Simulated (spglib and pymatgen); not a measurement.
# Sr(BIr)2: one structure

The cell below is in an arbitrary setting: basis, origin, orientation and order of atoms are not standard.

```
CELL_PARAMETERS angstrom
     -0.85008     5.17223    -1.99680
      4.89506     3.28307     1.82410
     -1.29397    -0.74929    -5.98596
ATOMIC_POSITIONS crystal
  B  0.53723 0.67805 0.26073
  B  0.73243 0.08045 0.16313
  B  0.03723 0.42805 0.51073
  B  0.23243 0.33045 0.91313
  Ir 0.38483 0.38510 0.20608
  Ir 0.38483 0.12340 0.46778
  Ir 0.88483 0.63510 0.95608
  Ir 0.88483 0.37340 0.21778
  Sr 0.38483 0.75425 0.83693
  Sr 0.88483 0.00425 0.58693
```

**Question.** Determine the space group and list the independent atoms.

**Answer.** Orthorhombic, point group mmm, Pearson symbol oF40; the primitive cell holds 10 atoms. Sites, in one of the equivalent choices of origin:

Space group Fddd, origin choice 1 (No. 70); a = 6.059 Å, b = 9.441 Å, c = 10.750 Å, α = β = γ = 90.00°

```tsv
atom	site	symmetry	x	y	z
Sr	8b	222	0.5000	0.5000	0.5000
B	16f	.2.	0.0000	0.1738	0.0000
Ir	16g	..2	0.0000	0.0000	0.1309
```

Coordinates from mp-6939 of the Materials Project (computed, not measured). Worked out with spglib and pymatgen to 0.01 Å.
